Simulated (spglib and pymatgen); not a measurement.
# K2B4O7 in P-1

```cif
data_B16K8O28
_chemical_formula_sum 'K8 B16 O28'
_space_group_name_H-M_alt 'P-1'
_space_group_IT_number 2
_space_group_name_Hall '-P 1'
_cell_length_a 6.49257
_cell_length_b 9.58922
_cell_length_c 10.39870
_cell_angle_alpha 89.421
_cell_angle_beta 77.381
_cell_angle_gamma 78.931
loop_
_space_group_symop_operation_xyz
  'x, y, z'
  '-x, -y, -z'
loop_
_atom_site_label
_atom_site_type_symbol
_atom_site_symmetry_multiplicity
_atom_site_Wyckoff_symbol
_atom_site_fract_x
_atom_site_fract_y
_atom_site_fract_z
_atom_site_occupancy
K1 K 2 i 0.74701 0.00271 0.40684 1
K2 K 2 i 0.20889 0.37313 0.49667 1
K3 K 2 i 0.66352 0.52248 0.12691 1
K4 K 2 i 0.62725 0.12664 0.04162 1
B1 B 2 i 0.33400 0.69944 0.45483 1
B2 B 2 i 0.13133 0.19038 0.84096 1
B3 B 2 i 0.12474 0.44446 0.18699 1
B4 B 2 i 0.18913 0.08982 0.27011 1
B5 B 2 i 0.54777 0.15212 0.73051 1
B6 B 2 i 0.88152 0.29920 0.31398 1
B7 B 2 i 0.05518 0.22212 0.09312 1
B8 B 2 i 0.18815 0.68718 0.25200 1
O1 O 2 i 0.84970 0.25583 0.18881 1
O2 O 2 i 0.04195 0.18562 0.35982 1
O3 O 2 i 0.67797 0.32176 0.41260 1
O4 O 2 i 0.02851 0.56672 0.70028 1
O5 O 2 i 0.67604 0.00996 0.67703 1
O6 O 2 i 0.34595 0.12824 0.81592 1
O7 O 2 i 0.34782 0.76879 0.19613 1
O8 O 2 i 0.23209 0.55473 0.16877 1
O9 O 2 i 0.51170 0.22684 0.60764 1
O10 O 2 i 0.20288 0.64753 0.38984 1
O11 O 2 i 0.03761 0.23632 0.73782 1
O12 O 2 i 0.17195 0.34419 0.08593 1
O13 O 2 i 0.19717 0.09725 0.13757 1
O14 O 2 i 0.01060 0.19730 0.96630 1
```

**Question.** Do the factor-group analysis of the Γ-point phonons.

**Answer.** Point group -1, 52 atoms in the primitive cell, 156 modes. Γ = 78Ag + 78Au. Acoustic: 3Au. IR active: 75Au. Raman active: 78Ag. Silent: none. (Labels as in phonopy's character tables, standard setting.)

Structure: Materials Project mp-17166, relaxed with DFT. Worked out with spglib and pymatgen to 0.01 Å.
